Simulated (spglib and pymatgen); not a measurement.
Simulated powder pattern, Cu Kα, λ = 1.54184 Å (kinematic, ideal powder, no thermal factors, no anomalous dispersion; the 14 strongest lines at most, above 1 %, up to 2θ = 90°):

```tsv
2θ (°)	I/Imax (%)
16.91	25
19.58	57
23.43	39
30.04	64
30.07	50
31.26	74
31.28	88
31.51	47
31.56	49
33.74	29
33.79	26
34.52	30
34.64	27
37.45	100
```

Task: Which structure gives this pattern?
A. Sr3(SnAs2)2, P2₁/c (No. 14), a = 7.7648 Å, b = 19.3222 Å, c = 7.7635 Å, α = γ = 90.00°, β = 111.98°
B. Na5GeAs3, P2₁/c (No. 14), a = 8.2716 Å, b = 7.5178 Å, c = 15.7252 Å, α = γ = 90.00°, β = 121.55°
C. Na2Sr3As4, P2₁/c (No. 14), a = 8.2728 Å, b = 7.5290 Å, c = 17.6381 Å, α = γ = 90.00°, β = 117.88°
D. Sr3(GeAs2)2, P2₁/c (No. 14), a = 7.6715 Å, b = 18.6230 Å, c = 7.5028 Å, α = γ = 90.00°, β = 111.91°

Result: C, Na2Sr3As4, P2₁/c (No. 14), a = 8.2728 Å, b = 7.5290 Å, c = 17.6381 Å, α = γ = 90.00°, β = 117.88°

Other candidates: Na5GeAs3, DFT-relaxed, Materials Project mp-16861; Sr3(SnAs2)2, DFT-relaxed, Materials Project mp-1195093; Sr3(GeAs2)2, DFT-relaxed, Materials Project mp-17504.

Structure: Materials Project mp-1221310, relaxed with DFT. By spglib and pymatgen, symprec 0.01 Å.
